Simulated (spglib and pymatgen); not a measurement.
```cif
data_Ga2Y2Zn2
_chemical_formula_sum 'Y2 Zn2 Ga2'
_space_group_name_H-M_alt 'P63/mmc'
_space_group_IT_number 194
_space_group_name_Hall '-P 6c 2c'
_cell_length_a 4.35001
_cell_length_b 4.35001
_cell_length_c 7.35006
_cell_angle_alpha 90.000
_cell_angle_beta 90.000
_cell_angle_gamma 120.000
loop_
_atom_site_label
_atom_site_type_symbol
_atom_site_symmetry_multiplicity
_atom_site_Wyckoff_symbol
_atom_site_fract_x
_atom_site_fract_y
_atom_site_fract_z
_atom_site_occupancy
Y1 Y 2 a 0.00000 0.00000 0.00000 1
Zn1 Zn 2 d 0.66667 0.33333 0.25000 1
Ga1 Ga 2 c 0.33333 0.66667 0.25000 1
```

Question: Compute the powder pattern for Cu Kα radiation (λ = 1.54184 Å).

Answer: Simulated powder pattern, Cu Kα, λ = 1.54184 Å (kinematic, ideal powder, no thermal factors, no anomalous dispersion; the 30 strongest lines at most, above 1 %, up to 2θ = 90°):

| 2θ (°) | d (Å) | I/Imax (%) | hkl |
|---|---|---|---|
| 23.62 | 3.767 | 1.5 | (1 0 -1 0) |
| 24.22 | 3.675 | 4.6 | (0002) |
| 34.08 | 2.631 | 100 | (1 0 -1 2) |
| 41.52 | 2.175 | 60 | (1 1 -2 0) |
| 48.64 | 1.872 | 4.0 | (1 1 -2 2) |
| 49.61 | 1.838 | 12 | (0004) |
| 54.76 | 1.676 | 25 | (2 0 -2 2) |
| 66.63 | 1.404 | 28 | (1 1 -2 4) |
| 70.99 | 1.328 | 22 | (2 1 -3 2) |
| 75.75 | 1.256 | 9.6 | (3 0 -3 0) |
| 82.87 | 1.165 | 7.4 | (1 0 -1 6) |

The structure is the DFT-relaxed one (GGA, GGA+U or r2SCAN) of Materials Project entry mp-1071737. By spglib and pymatgen, symprec 0.01 Å.
